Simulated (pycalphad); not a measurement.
Computed with pycalphad from the COST 507 light-alloy database (1999), at 1 atm. These are 1990s assessments: newer ones move some temperatures and phases. Amounts are mole fractions of atoms.

Q: Compare equilibrium and Scheil-Gulliver solidification of Al-26.87Sn-5.894Zn (wt.%).

A: Both start at the liquidus, 884 K. In full equilibrium the last liquid goes at 481 K (range 403 K), and at 480 K the alloy holds fcc + bct (Sn). With no diffusion in the solid (Scheil-Gulliver, steps of 2 K) the liquid lasts to an invariant point at 471 K (range 413 K), where the last 0.09 of it freezes; the solid then holds fcc 0.90, bct (Sn) 0.08, hcp (Zn) 0.02.

```json
[
 {"last step ahead of the change, T (K)": "884", "liquid left there": "1.00", "liquid composition there (wt.%)": "26.9 Sn, 5.9 Zn", "solids forming below it": "fcc"},
 {"last step ahead of the change, T (K)": "493", "liquid left there": "0.10", "liquid composition there (wt.%)": "89.0 Sn, 10.6 Zn", "solids forming below it": "fcc + hcp (Zn)"},
 {"last step ahead of the change, T (K)": "471", "liquid left there": "0.09", "liquid composition there (wt.%)": "91.8 Sn, 7.9 Zn", "solids forming below it": "bct (Sn) + fcc + hcp (Zn)"}
]
```
Solids once formed stay as they are in this model, so peritectic reactions do not proceed; the changes are located to one step.
